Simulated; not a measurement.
# Random alloy of the MnP-type NiSi-NiGe line, x = 0.375 (64 atoms): geometry optimisation

How does random alloy of the MnP-type NiSi-NiGe line, x = 0.375 (64 atoms) relax, and what do bonds and levels look like afterwards?

Method: Kohn-Sham DFT, PBE, PAW (set soft_2), plane waves.

## Step 1: Starting point

The cell holds 64 atoms: 32 Ni, 20 Si and 12 Ge. Its edges and angles: a = 10.553 Å, b = 6.782 Å, c = 11.425 Å, α = 90.0°, β = 90.0°, γ = 90.0°. It derives from SiNi (MnP-type NiSi-NiGe) and NiGe, repeated 2×2×2. MnP-type NiSi-NiGe: 64 atoms, 12 of 32 Si sites given to Ge at random, cell and internal coordinates interpolated linearly between the end members (Vegard's rule); not relaxed, displaced by a Gaussian of 0.02 Å. Lattice constants are starting values near those of PBE.

Before any run, some limits are plain. The host structure and its lattice constant were typed by rule, without a check against the phase diagram. The main run has no spin polarisation, so moments on Ni can't form in it, and no Hubbard term.

## Step 2: Single point at the start

The forces at the start show how far the geometry lies from a minimum of this functional.

input.yaml

```yaml
crystal:
  lattice:
    - [10.5525, 0.0, 0.0]
    - [0.0, 6.7825, 0.0]
    - [0.0, 0.0, 11.425]
  atoms:
    - { symbol: Ni, position: [0.00698, 0.1232, 0.09283] }
    - { symbol: Ni, position: [0.24407, 0.37755, 0.33972] }
    - { symbol: Ni, position: [0.49941, 0.37276, 0.40681] }
    - { symbol: Ni, position: [0.25343, 0.12931, 0.15264] }
    - { symbol: Si, position: [0.08889, 0.12387, 0.29528] }
    - { symbol: Ge, position: [0.15842, 0.37449, 0.04176] }
    - { symbol: Ge, position: [0.41058, 0.37672, 0.20477] }
    - { symbol: Si, position: [0.34167, 0.12766, 0.45758] }
    - { symbol: Ni, position: [0.00561, 0.12298, 0.59353] }
    - { symbol: Ni, position: [0.24433, 0.37421, 0.84468] }
    - { symbol: Ni, position: [0.49479, 0.37383, 0.90505] }
    - { symbol: Ni, position: [0.2523, 0.12302, 0.65623] }
    - { symbol: Si, position: [0.08738, 0.12569, 0.79621] }
    - { symbol: Si, position: [0.16191, 0.37443, 0.54175] }
    - { symbol: Ge, position: [0.40908, 0.37999, 0.70679] }
    - { symbol: Si, position: [0.33829, 0.12556, 0.96038] }
    - { symbol: Ni, position: [0.00413, 0.62682, 0.09428] }
    - { symbol: Ni, position: [0.24543, 0.87163, 0.34314] }
    - { symbol: Ni, position: [0.4957, 0.87673, 0.40772] }
    - { symbol: Ni, position: [0.25566, 0.62584, 0.1578] }
    - { symbol: Ge, position: [0.08807, 0.62869, 0.2942] }
    - { symbol: Si, position: [0.15994, 0.87644, 0.04317] }
    - { symbol: Ge, position: [0.41264, 0.87948, 0.21053] }
    - { symbol: Ge, position: [0.33685, 0.62074, 0.45582] }
    - { symbol: Ni, position: [0.0042, 0.62758, 0.5943] }
    - { symbol: Ni, position: [0.24227, 0.8741, 0.8452] }
    - { symbol: Ni, position: [0.49654, 0.87725, 0.90586] }
    - { symbol: Ni, position: [0.25352, 0.62555, 0.65697] }
    - { symbol: Si, position: [0.08988, 0.62535, 0.79213] }
    - { symbol: Si, position: [0.16122, 0.87536, 0.54528] }
    - { symbol: Ge, position: [0.41277, 0.87555, 0.70604] }
    - { symbol: Si, position: [0.33829, 0.62625, 0.95684] }
    - { symbol: Ni, position: [0.50325, 0.12513, 0.09266] }
    - { symbol: Ni, position: [0.74742, 0.37368, 0.34589] }
    - { symbol: Ni, position: [0.99686, 0.37675, 0.40433] }
    - { symbol: Ni, position: [0.75422, 0.12718, 0.15458] }
    - { symbol: Si, position: [0.589, 0.1251, 0.2909] }
    - { symbol: Si, position: [0.6611, 0.3775, 0.0418] }
    - { symbol: Ge, position: [0.91116, 0.37113, 0.20663] }
    - { symbol: Si, position: [0.83644, 0.12831, 0.45742] }
    - { symbol: Ni, position: [0.50385, 0.12271, 0.59598] }
    - { symbol: Ni, position: [0.74983, 0.36952, 0.84591] }
    - { symbol: Ni, position: [0.99918, 0.376, 0.90415] }
    - { symbol: Ni, position: [0.75554, 0.12447, 0.65519] }
    - { symbol: Ge, position: [0.58717, 0.12662, 0.79469] }
    - { symbol: Si, position: [0.65932, 0.37654, 0.5413] }
    - { symbol: Ge, position: [0.91202, 0.37514, 0.70637] }
    - { symbol: Ge, position: [0.83931, 0.12756, 0.95801] }
    - { symbol: Ni, position: [0.5049, 0.62541, 0.09389] }
    - { symbol: Ni, position: [0.74727, 0.87569, 0.34494] }
    - { symbol: Ni, position: [0.99551, 0.86782, 0.40807] }
    - { symbol: Ni, position: [0.75804, 0.6263, 0.15607] }
    - { symbol: Si, position: [0.58924, 0.62465, 0.29333] }
    - { symbol: Si, position: [0.65837, 0.87348, 0.04155] }
    - { symbol: Si, position: [0.91097, 0.87413, 0.20757] }
    - { symbol: Si, position: [0.83917, 0.62791, 0.45707] }
    - { symbol: Ni, position: [0.50805, 0.61941, 0.59262] }
    - { symbol: Ni, position: [0.74781, 0.88246, 0.84331] }
    - { symbol: Ni, position: [0.99618, 0.87433, 0.90858] }
    - { symbol: Ni, position: [0.75336, 0.62701, 0.65569] }
    - { symbol: Si, position: [0.58709, 0.62592, 0.79418] }
    - { symbol: Ge, position: [0.66295, 0.87467, 0.54222] }
    - { symbol: Si, position: [0.91157, 0.87571, 0.70719] }
    - { symbol: Si, position: [0.83936, 0.62842, 0.95735] }
kpoints:
  mp_grid: { grid: [2, 3, 2] }
hamiltonian:
  xc: pbe
scf:
  occupations: { method: fermi_dirac, width: 0.1 }
output:
  forces: true
```

Started as:

```sh
> dft run input.yaml --threads 6 --pin off --max-ram 102400MiB --backend cuda --events-out ev --progress --plain --runs-dir out
```

Numbers of over 12 decimals in the logs are rounded to 6 here.

Log:

```text
Engine: dft, x86_64-unknown-linux-gnu
Pseudopotentials: kind: paw
Pseudopotential: Ni, paw, valence charge 18, recommended cutoff 420 eV (normal), Ni.paw
Pseudopotential: Si, paw, valence charge 4, recommended cutoff 420 eV (normal), Si.paw
Pseudopotential: Ge, paw, valence charge 14, recommended cutoff 420 eV (normal), Ge.paw
[... 5 lines on functional and potentials left out ...]
concurrent solve slots: 4 of 6 are kept, ahead of what memory takes: no pass of the eigensolver takes more rounds on 4
device memory: the entry about to start is reckoned to put 15.8 GiB on a device that reports 54.5 GiB free
GPU FFT provider: cuFFT
GPU libraries: cuBLAS 13.8.2, cuFFT 12.4.0, cuSOLVER 12.3.4
Crystal: 64 atoms, lattice volume = 817.714 Å³
Basis set: ecut = 420 eV, 15971 PW (Γ), exchange–correlation on 144×96×160 points (8 copies of the dense FFT grid, shifted against one another)
Bands: 476, of which v1, the nominal top of the filled ones, is band 412 counted from 1 (411 counted from 0)
Symmetry: 1 space group operations
Space group: P1 (ITA 1), of the structure as read, at distance tolerance 9.4e-5 Å
k-points: 8 of 12 (time reversal used)
[... 7 lines on functional and potentials left out ...]
Initial density: superposition of atomic densities (neutral atoms: chi_scale 0, normalization atom), corrected by the library's trained network
Initial wavefunctions: pseudopotential atomic-orbital guess
GPU buffer pool allocated for 276480 grid points (all kernels)
GPU transforms: local potential and band sums: pruned to the plane-wave sphere, on 72×45×80
Functional: x = pbe(κ = 0.804, μ = 0.219515), c = pbe(β = 0.066725)
SCF iter   1: F=—  HF=-251153.279497 eV  |F-HF|=—  |Δ(HF+E_count)|=         —  Δρ=4.24e-3  dr2=8.28e-2  ethr=1.77e-3  ⟨swp⟩=5.5  Hψ=13505  notcnv=0  defer=63
preconditioner: auto → Kerker (q_TF=auto, 2.732 Å⁻¹)  [metal: Δε(μ)=0.096 eV  Ē_g=10.870 eV  σ=0.100 eV  W_gap=0.23  n_scr=272 (ndim 8)  ℏωp=30.9 eV  f_vac=0.000  D(μ)=14.96/eV (n_scr^D=74)]
SCF iter   2: F=—  HF=-251153.270295 eV  |F-HF|=—  |Δ(HF+E_count)|=   9.20e-3  Δρ=2.02e-3  dr2=2.86e-2  ethr=1.00e-5  ⟨swp⟩=2.0  Hψ=6387  notcnv=0  defer=86
SCF iter   3: F=—  HF=-251153.274517 eV  |F-HF|=—  |Δ(HF+E_count)|=   4.22e-3  Δρ=5.60e-4  dr2=5.40e-3  ethr=3.47e-6  ⟨swp⟩=2.8  Hψ=5360  notcnv=0  defer=86
SCF iter   4: F=—  HF=-251153.279166 eV  |F-HF|=—  |Δ(HF+E_count)|=   4.65e-3  Δρ=1.66e-4  dr2=1.07e-3  ethr=6.55e-7  ⟨swp⟩=2.5  Hψ=5168  notcnv=0  defer=86
SCF iter   5: F=—  HF=-251153.268614 eV  |F-HF|=—  |Δ(HF+E_count)|=   1.06e-2  Δρ=8.17e-5  dr2=1.23e-4  ethr=1.29e-7  ⟨swp⟩=2.2  Hψ=5097  notcnv=0  defer=86
SCF iter   6: F=—  HF=-251153.274876 eV  |F-HF|=—  |Δ(HF+E_count)|=   6.26e-3  Δρ=5.12e-5  dr2=3.06e-5  ethr=1.49e-8  ⟨swp⟩=2.0  Hψ=5156  notcnv=0  defer=86
SCF iter   7: F=—  HF=-251153.274802 eV  |F-HF|=—  |Δ(HF+E_count)|=   7.38e-5  Δρ=1.43e-5  dr2=2.41e-6  ethr=3.71e-9  ⟨swp⟩=3.0  Hψ=5949  notcnv=0  defer=86
SCF iter   8: F=—  HF=-251153.274802 eV  |F-HF|=—  |Δ(HF+E_count)|=   3.79e-7  Δρ=4.60e-6  dr2=2.62e-7  ethr=2.93e-10  ⟨swp⟩=2.0  Hψ=5977  notcnv=0  defer=86
SCF iter   9: F=-251153.274802 eV  HF=-251153.274802 eV  |F-HF|=9.89e-8  |Δ(HF+E_count)|=   4.11e-8  Δρ=2.30e-6  dr2=6.86e-8  ethr=1.21e-11  ⟨swp⟩=4.0  Hψ=11694  notcnv=0
SCF 1 converged in 9 iterations: F = -251153.274802 eV  dr2 = 6.86e-8
  greatest PAW one-centre occupation: 1.001 electrons in one spin orbital (limit 2), on the Ni atom at site 56 (counted from 0), in its partial waves of l = 1
SCF converged after 9 iterations
Free energy (F): -251153.274802 eV
Harris-Foulkes:  -251153.274802 eV  (|F-HF|=9.89e-8)
Internal energy: -251152.747483 eV  (E = F + TS)
E sigma→0 (E₀):  -251153.011142 eV
Entropy (-TS):   -0.527319 eV (-8.239 meV/atom)
Fermi energy:    14.734153 eV
--- Per-component energies (eV) ---
  E_band       = -11451.095401
  E_kinetic    = 11296.668786
  E_local      = -165853.844346  (includes V_loc(G=0)·N_el)
  E_nonlocal   = 25869.549826
  E_hartree    = 71600.793192
  E_xc         = -4774.786669
  E_vxc        = -5279.487660  (∫ρ·V_xc dr)
  E_paw        = -86679.940391  (= ΣΔE_a)
  E_vpaw       = -20685.541458  (= ΣTr[D̂ρ^β])
  E_aug_tail   = 0.021384  (compensation charges beyond the density's cutoff)
  E_ewald      = -102611.209265
  E_smearing   = -0.527319  (= −TS)
  E_closure    = 0.000000  (closes the sum)
  Σ components = -251153.274802   (vs F -251153.274802, Δ=0.00e0)
--- Forces (eV/Å), atoms counted from 1 ---
  atom   1  Ni    -0.07486820    -0.65772036     0.41435732
  atom   2  Ni    -0.12997491    -0.88859173     0.54592111
  atom   3  Ni     0.15366974    -0.20189832    -0.06314016
  atom   4  Ni    -0.34642592    -0.61074902     0.48116575
  atom   5  Si     0.38759354    -0.25136394    -0.22873394
  atom   6  Ge     0.11844825     0.38436407     0.06914371
  atom   7  Ge    -0.02621934    -0.07255772     0.32038039
  atom   8  Si    -0.16287787    -0.10889387     0.05985827
  atom   9  Ni    -0.01643743    -0.23424715    -0.23525169
  atom  10  Ni     0.06627788     0.00781142    -0.03558921
  atom  11  Ni     0.00001612     0.55113351     0.82091475
  atom  12  Ni    -0.47336075     0.15776719    -0.19635363
  atom  13  Si     0.50224275    -0.32908394    -0.46296386
  atom  14  Si    -0.39038783    -0.20079350    -0.11499115
[...]
atom  63  Si    -0.07149022    -0.00704315     0.27369107
  atom  64  Si     0.07973718    -0.07804554     0.05327938
  max |Σ_I F_I| component: 2.79e-5 eV/Å
```

It took 7.8 s on 1 × NVIDIA H100 80GB HBM3 with 6 threads of AMD EPYC 7R13 (Zen 3), shared host; peak memory 1.3 GiB; 15 s of CPU time.

That memory is the host's; the program planned up to 15.8 GiB on the GPU.

Read from the output:

```
free energy            : -251153.2748 eV
free energy per atom   : -3924.2699 eV/atom
SCF cycles             : 9
r.m.s. force component : 0.3575 eV/Å
longest force          : 1.248 eV/Å
Fermi energy           : 14.73 eV
```

The r.m.s. force component of 0.36 eV/Å sets the starting point.

Length of the force by element:

```
element  coordination  atoms  mean length of the force (eV/Å)  spread   least   most
     Ge           all     12                            0.500   0.201   0.254  0.834
     Ni           all     32                            0.656   0.304  0.0756   1.25
     Si           all     20                            0.421   0.195  0.0908  0.809
```

## Step 3: Cell and atoms relaxed

Cell and atoms are freed together, to release stress as well as forces.

Edit input.yaml of step 2 so:

```diff
@@ -15 +15,5 @@
   forces: true
+relax:
+  f_tol: 0.04
+  max_steps: 150
+  cell: {}
```

Log:

```text
[...]
GPU FFT provider: cuFFT
GPU libraries: cuBLAS 13.8.2, cuFFT 12.4.0, cuSOLVER 12.3.4
Crystal: 64 atoms, lattice volume = 817.714 Å³
Basis set: ecut = 420 eV, 15971 PW (Γ), exchange–correlation on 144×96×160 points (8 copies of the dense FFT grid, shifted against one another)
Bands: 495, of which v1, the nominal top of the filled ones, is band 412 counted from 1 (411 counted from 0)
Symmetry: 1 space group operations
[...]
k-points: 8 of 12 (time reversal used)
[...]
GPU buffer pool allocated for 276480 grid points (all kernels)
[...]
SCF iter   1: F=—  HF=-251153.278832 eV  |F-HF|=—  |Δ(HF+E_count)|=         —  Δρ=4.24e-3  dr2=8.29e-2  ethr=1.77e-3  ⟨swp⟩=5.1  Hψ=13853  notcnv=0  defer=102
[...]
SCF iter   9: F=-251153.274802 eV  HF=-251153.274802 eV  |F-HF|=9.02e-8  |Δ(HF+E_count)|=   6.48e-8  Δρ=2.20e-6  dr2=7.78e-8  ethr=1.21e-11  ⟨swp⟩=4.0  Hψ=11843  notcnv=0
SCF 1 converged in 9 iterations: F = -251153.274802 eV  dr2 = 7.78e-8
[...]
relax step   1: F+E_penalty+E_count = -251153.27480198 eV  Δ(F+E_penalty+E_count) = +0.000e0 eV  max|allowed force component| = 1.084e0 eV/Å  Δτ_max = 0.0000 Å  P = -0.029 GPa  Ω = 817.714 Å³  (9 SCF iters, dr2 threshold 1.00e-7 eV, accepted)
[...]
relax step   2: F+E_penalty+E_count = -251154.01414456 eV  Δ(F+E_penalty+E_count) = -7.393e-1 eV  max|allowed force component| = 7.015e-1 eV/Å  Δτ_max = 0.0498 Å  P = -0.246 GPa  Ω = 818.499 Å³  energy of the carried Pulay correction = -2.440e-4 eV  (8 SCF iters, dr2 threshold 6.40e-6 eV, accepted)
[...]
relax step   3: F+E_penalty+E_count = -251154.36924639 eV  Δ(F+E_penalty+E_count) = -3.551e-1 eV  max|allowed force component| = 3.637e-1 eV/Å  Δτ_max = 0.2000 Å  P = +0.742 GPa  Ω = 815.552 Å³  energy of the carried Pulay correction = +6.732e-4 eV  (9 SCF iters, dr2 threshold 6.40e-6 eV, accepted)
[...]
relax step   4: F+E_penalty+E_count = -251154.48321337 eV  Δ(F+E_penalty+E_count) = -1.140e-1 eV  max|allowed force component| = 5.043e-2 eV/Å  Δτ_max = 0.1017 Å  P = -0.429 GPa  Ω = 820.824 Å³  energy of the carried Pulay correction = -9.653e-4 eV  (8 SCF iters, dr2 threshold 6.40e-6 eV, accepted)
[...]
relax step   5: F+E_penalty+E_count = -251154.49473830 eV  Δ(F+E_penalty+E_count) = -1.152e-2 eV  max|allowed force component| = 9.210e-3 eV/Å  Δτ_max = 0.0114 Å  P = +0.028 GPa  Ω = 818.386 Å³  energy of the carried Pulay correction = -2.088e-4 eV  (7 SCF iters, dr2 threshold 1.02e-6 eV, accepted)
[...]
relax step   6: F+E_penalty+E_count = -251154.49485700 eV  Δ(F+E_penalty+E_count) = -1.187e-4 eV  max|allowed force component| = 1.344e-3 eV/Å  Δτ_max = 0.0012 Å  P = +0.006 GPa  Ω = 818.478 Å³  energy of the carried Pulay correction = -2.375e-4 eV  (7 SCF iters, dr2 threshold 6.45e-9 eV, accepted)
[...]
relax step   7: F+E_penalty+E_count = -251154.49540510 eV  Δ(F+E_penalty+E_count) = -5.481e-4 eV  max|allowed force component| = 1.393e-3 eV/Å  Δτ_max = 0.0000 Å  P = +0.008 GPa  Ω = 818.478 Å³  stress off target by 1.52e-2 GPa  SCF on the basis re-selected at this cell (its energy is not comparable with the rows above)  (6 SCF iters)
basis re-selected at this cell: Δ(F+E_penalty+E_count) = -5.481e-4 eV, ΔP = +0.002 GPa vs the last step (what re-selecting the basis moved, of the pressure what is left beyond the Pulay correction that the steps carried, after the strain that the cell walked since its last selection, [...]
SCF converged after 6 iterations
Free energy (F): -251154.495405 eV
[...]
Internal energy: -251154.027997 eV  (E = F + TS)
E sigma→0 (E₀):  -251154.261701 eV
Entropy (-TS):   -0.467409 eV (-7.303 meV/atom)
Fermi energy:    14.779609 eV
[...]
--- Forces (eV/Å), atoms counted from 1 ---
  atom   1  Ni     0.00012536    -0.00003268    -0.00030792
  atom   2  Ni     0.00009118     0.00001127     0.00047242
  atom   3  Ni     0.00001156    -0.00033973    -0.00046794
  atom   4  Ni     0.00030557    -0.00034786    -0.00111257
  atom   5  Si    -0.00113291     0.00028822    -0.00005749
  atom   6  Ge    -0.00093522     0.00000365    -0.00012861
  atom   7  Ge     0.00010183     0.00053965    -0.00043668
  atom   8  Si    -0.00070916    -0.00024896     0.00016521
  atom   9  Ni     0.00043082    -0.00038266     0.00089399
  atom  10  Ni     0.00046073    -0.00003808     0.00084966
  atom  11  Ni     0.00139319    -0.00025957    -0.00005793
  atom  12  Ni     0.00007845     0.00034176    -0.00068838
  atom  13  Si    -0.00054427     0.00065350    -0.00015758
  atom  14  Si     0.00010645     0.00021739     0.00056964
[...]
atom  63  Si    -0.00048936     0.00009443    -0.00001468
  atom  64  Si    -0.00044751    -0.00026820     0.00056553
  max |Σ_I F_I| component: 1.23e-6 eV/Å
--- Stress (GPa, compression-positive) ---
        0.015140      -0.000118      -0.000833
       -0.000118       0.002609       0.000563
       -0.000833       0.000563       0.006022
  P = ⅓ Tr σ = 0.0079 GPa (0.079 kbar)
--- Band table (eV; the first three rows and the last of 8) ---
[...]
--- Relaxed structure (6 steps of the walk, 6 accepted, 1 SCFs on fresh bases) ---
  F+E_penalty+E_count = -251154.49540510 eV   max|allowed force component| = 1.393e-3 eV/Å   (the final SCF, on the basis selected at the relaxed cell)
  cell:  # Å, volume = 818.4778 Å³
    - [10.660443, -0.000837305, -0.00149769]
    - [-0.000538168, 6.651783, -0.00207468]
    - [-0.00162152, -0.00349477, 11.542335]
  atoms:
    - { symbol: Ni, position: [0.00425569, 0.106839, 0.096662] }
    - { symbol: Ni, position: [0.242961, 0.356682, 0.347217] }
    - { symbol: Ni, position: [0.503230, 0.369082, 0.405823] }
    - { symbol: Ni, position: [0.249664, 0.117130, 0.154786] }
[...]
- { symbol: Si, position: [0.841521, 0.627589, 0.964022] }
```

Elapsed: 23 s, on 1 × NVIDIA H100 80GB HBM3 with 6 threads; peak memory 1.4 GiB; 56 s of CPU time.

That memory is the host's; the program planned up to 16.1 GiB on the GPU.

The program notes that the band table was not solved further than the SCF left it.

Relaxation path:

```
step  energy less that of the first step (eV)  largest force component (eV/Å)  pressure (GPa)  volume (Å³)
   1                                   0.0000                          1.0840           -0.03       817.71
   2                                  -0.7393                          0.7015           -0.25       818.50
   3                                  -1.0944                          0.3637            0.74       815.55
   4                                  -1.2084                          0.0504           -0.43       820.82
   5                                  -1.2199                          0.0092            0.03       818.39
   6                                  -1.2201                          0.0013            0.01       818.48
  7*                                  -1.2206                          0.0014            0.01       818.48
```

Relaxation steps marked * repeat the geometry before them on a plane-wave basis chosen anew for their cell, so energy and pressure can jump there.

```
     cell as run  before   after  change
           a (Å)  10.553  10.660  +1.0 %
           b (Å)   6.782   6.652  -1.9 %
           c (Å)  11.425  11.542  +1.0 %
           α (°)   90.00   90.04  +0.0 %
           β (°)   90.00   90.02  +0.0 %
volume (Å³/atom)   12.78   12.79  +0.1 %
```

The atoms that moved most (Å, as changes of fractional coordinates times the final cell):

```
atom      dx      dy      dz  length
 Ni2  -0.012  -0.139   0.087   0.164
Ni42  -0.045   0.152   0.027   0.161
Ni58   0.000  -0.154   0.003   0.154
Ni18  -0.002   0.139   0.054   0.149
 Ni1  -0.029  -0.109   0.044   0.121
Ni17  -0.032   0.109  -0.016   0.114
Ni28  -0.095   0.001  -0.039   0.103
Ni41   0.011   0.077  -0.064   0.101
```

The relaxation changed the energy by -19.1 meV/atom, and atoms moved by 0.077 Å r.m.s., 0.16 Å at most.

## Step 4: Local order after relaxation

Density 6.72 g/cm³, 12.79 Å³ an atom.

g(r), total and by pair (bins of 0.2 Å):

```
r (Å)  total  Ni-Ni  Ni-Si  Ni-Ge  Si-Si  Si-Ge  Ge-Ge
 2.20   0.37   0.00   1.18   0.00   0.00   0.00   0.00
 2.40   4.88   0.00   9.71   9.82   0.00   0.00   0.00
 2.60   0.61   1.34   0.00   0.53   1.82   0.00   0.00
 2.80   1.49   3.96   0.00   0.00   0.66   3.23   1.70
 3.00   0.05   0.21   0.00   0.00   0.00   0.00   0.00
 3.20   0.47   0.68   0.00   0.00   0.76   1.26   2.12
 3.40   1.73   0.89   0.00   0.00   6.29   6.19   4.75
 3.60   0.39   0.15   0.65   0.78   0.00   0.00   0.00
 3.80   0.50   0.30   0.31   0.11   1.43   1.00   1.50
 4.00   1.60   1.04   2.76   2.36   0.00   0.26   0.00
 4.20   1.78   4.05   1.36   1.82   0.00   0.00   0.00
 4.40   0.67   2.56   0.00   0.17   0.00   0.00   0.00
 4.60   0.76   0.00   0.49   0.33   2.10   2.62   1.04
 4.80   1.13   0.00   1.96   1.96   0.36   0.73   0.81
 5.00   0.60   0.00   1.25   1.14   0.00   0.00   0.00
 5.20   0.85   0.25   1.26   1.88   0.18   0.15   0.16
 5.40   0.95   0.96   0.76   0.32   1.28   1.90   1.70
 5.60   1.30   0.32   1.76   1.82   1.85   1.15   0.42
 5.80   1.27   1.27   0.32   0.15   3.04   3.31   3.95
 6.00   0.59   1.02   0.42   0.47   0.31   0.44   0.98
 6.20   0.96   1.59   0.42   0.52   1.44   1.48   0.58
 6.40   1.09   1.87   1.06   1.13   0.28   0.34   0.34
 6.60   1.77   2.74   1.61   1.48   1.50   0.77   2.04
 6.80   0.98   0.55   1.39   1.35   0.49   0.81   0.57
 7.00   0.49   0.42   0.66   0.51   0.47   0.31   0.19
 7.20   0.91   0.75   0.99   1.15   0.79   0.73   0.87
 7.40   0.94   0.07   1.08   1.04   1.57   1.53   1.48
 7.60   0.81   0.64   0.96   1.03   0.59   0.61   0.70
```

(Part 1 of 3 ends here.)

[Logs are printed without paths, hosts, clocks, repeated set-up lines and the standing remarks that a program may print on its own settings, such as how far it seeks lower states.]

[Hosts, paths, dates, database ids (printed as entryN), source tags and the programs' standing remarks are cut or masked in the printed files.]
